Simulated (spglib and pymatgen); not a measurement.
**MgH12(BrO3)2: a form to analyse**

```cif
data_H24Br4Mg2O12
_chemical_formula_sum 'Mg2 H24 Br4 O12'
_space_group_name_H-M_alt 'C2/m'
_space_group_IT_number 12
_space_group_name_Hall '-C 2y'
_cell_length_a 10.56828
_cell_length_b 7.55539
_cell_length_c 6.30263
_cell_angle_alpha 90.000
_cell_angle_beta 93.653
_cell_angle_gamma 90.000
loop_
_space_group_symop_operation_xyz
  'x, y, z'
  '-x, -y, -z'
  '-x, y, -z'
  'x, -y, z'
  'x+1/2, y+1/2, z'
  '-x+1/2, -y+1/2, -z'
  '-x+1/2, y+1/2, -z'
  'x+1/2, -y+1/2, z'
loop_
_atom_site_label
_atom_site_type_symbol
_atom_site_symmetry_multiplicity
_atom_site_Wyckoff_symbol
_atom_site_fract_x
_atom_site_fract_y
_atom_site_fract_z
_atom_site_occupancy
Mg1 Mg 2 b 0.00000 0.50000 0.00000 1
H1 H 4 i 0.22870 0.50000 0.24530 1
H2 H 8 j 0.02080 0.20820 0.25970 1
H3 H 8 j 0.39410 0.19010 0.31340 1
H4 H 4 i 0.24720 0.00000 0.00390 1
Br1 Br 4 i 0.18080 0.00000 0.38230 1
O1 O 4 i 0.18810 0.50000 0.10080 1
O2 O 8 j 0.46070 0.19730 0.21350 1
```

Compute the powder pattern for Cu Kα radiation (λ = 1.54184 Å).

Simulated powder pattern, Cu Kα, λ = 1.54184 Å (kinematic, ideal powder, no thermal factors, no anomalous dispersion; the 30 strongest lines at most, above 1 %, up to 2θ = 90°):

| 2θ (°) | d (Å) | I/Imax (%) | hkl |
|---|---|---|---|
| 14.08 | 6.290 | 8.5 | (001) |
| 20.58 | 4.315 | 100 | (111) |
| 21.29 | 4.174 | 35 | (-2 0 1) |
| 23.55 | 3.778 | 31 | (020) |
| 27.54 | 3.238 | 8.2 | (021) |
| 27.99 | 3.187 | 40 | (310) |
| 29.08 | 3.071 | 38 | (220) |
| 30.70 | 2.912 | 15 | (-3 1 1) |
| 31.47 | 2.842 | 35 | (-1 1 2) |
| 31.95 | 2.801 | 41 | (-2 2 1) |
| 32.20 | 2.780 | 14 | (-2 0 2) |
| 32.21 | 2.779 | 13 | (311) |
| 32.46 | 2.758 | 30 | (112) |
| 37.20 | 2.417 | 7.7 | (022) |
| 37.83 | 2.378 | 19 | (401) |
| 39.68 | 2.271 | 11 | (131) |
| 41.87 | 2.158 | 11 | (222) |
| 44.24 | 2.047 | 6.1 | (330) |
| 45.04 | 2.013 | 6.8 | (421) |
| 46.10 | 1.969 | 13 | (-5 1 1) |
| 46.66 | 1.947 | 21 | (-1 3 2) |
| 47.19 | 1.926 | 11 | (331) |
| 47.69 | 1.907 | 7.0 | (203) |
| 48.18 | 1.889 | 9.4 | (040) |
| 49.74 | 1.833 | 5.9 | (023) |
| 49.92 | 1.827 | 11 | (-4 2 2) |
| 50.72 | 1.800 | 6.8 | (-3 1 3) |
| 53.23 | 1.721 | 7.5 | (-2 4 1) |
| 58.21 | 1.585 | 11 | (-5 3 1) |
| 63.39 | 1.467 | 5.8 | (423) |

Coordinates from mp-1190888 of the Materials Project (computed, not measured). (spglib and pymatgen; tolerance 0.01 Å.)
